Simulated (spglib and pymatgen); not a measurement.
# Ce(Re₂Si)₂: a form to analyse

This cell was written in a non-standard basis with a shifted origin.

```
Ce(Re2Si)2
1.0
    4.16706     0.00000     0.00000
    0.00000     0.00000    -4.11590
    2.08353     6.88802     0.00000
Ce Re Si
1 4 2
Direct
  0.01476   0.09188   0.90353
  0.31917   0.09188   0.29471
  0.82620   0.59188   0.28065
  0.20332   0.59188   0.52641
  0.71035   0.09188   0.51235
  0.60366   0.59188   0.72573
  0.42586   0.59188   0.08133
```

Problem. Find the space group, the conventional cell and the occupied Wyckoff positions.

Solution. Orthorhombic, point group mmm, Pearson symbol oS14; the primitive cell holds 7 atoms. Sites, in one of the equivalent choices of origin:

Space group Cmmm (No. 65); a = 4.167 Å, b = 13.776 Å, c = 4.116 Å, α = 90.00°, β = 90.00°, γ = 90.00°

```csv
atom,site,symmetry,x,y,z
Ce,2a,mmm,0.0000,0.0000,0.0000
Si,4j,m2m,0.5000,0.0889,0.5000
Re,4j,m2m,0.5000,0.3114,0.5000
Re,4i,m2m,0.0000,0.3044,0.0000
```

The structure is the DFT-relaxed one (GGA, GGA+U or r2SCAN) of Materials Project entry mp-27861. Worked out with spglib and pymatgen to 0.01 Å.
